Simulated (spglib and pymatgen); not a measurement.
ZrNiF6 in Fm-3m

Space group Fm-3m (No. 225); a = b = c = 7.991 Å, α = β = γ = 90.00°

```tsv
atom	site	symmetry	x	y	z
Zr	4a	m-3m	0.0000	0.0000	0.0000
Ni	4b	m-3m	0.5000	0.5000	0.5000
F	24e	4m.m	0.0000	0.0000	0.2518
```

**Question.** Do the factor-group analysis of the Γ-point phonons.

**Answer.** Point group m-3m, 8 atoms in the primitive cell, 24 modes. Γ = A1g + Eg + T1g + T2g + 4T1u + T2u. Acoustic: T1u. IR active: 3T1u. Raman active: A1g + Eg + T2g. Silent: T1g + T2u. (Labels as in phonopy's character tables, standard setting.)

**Question.** Can this crystal be polar, piezoelectric or chiral, and how many independent tensor components has it?

**Answer.** 
```
Property                                                                               Result
------------------------  -------------------------------------------------------------------
Point group                                                                              m-3m
Centre of inversion                                                                       yes
Chiral (Sohncke) group                                                                     no
Spontaneous polarisation                                                            forbidden
Dielectric tensor                                       1 independent; non-zero ε11, ε22, ε33
Piezoelectric tensor                                                                 all zero
Elastic tensor            3 independent; non-zero C11, C12, C13, C22, C23, C33, C44, C55, C66
```

(Cartesian frame: a along x, b in the xy plane; Voigt indices.)

The structure is the DFT-relaxed one (GGA, GGA+U or r2SCAN) of Materials Project entry mp-1206530. By spglib and pymatgen, symprec 0.01 Å.
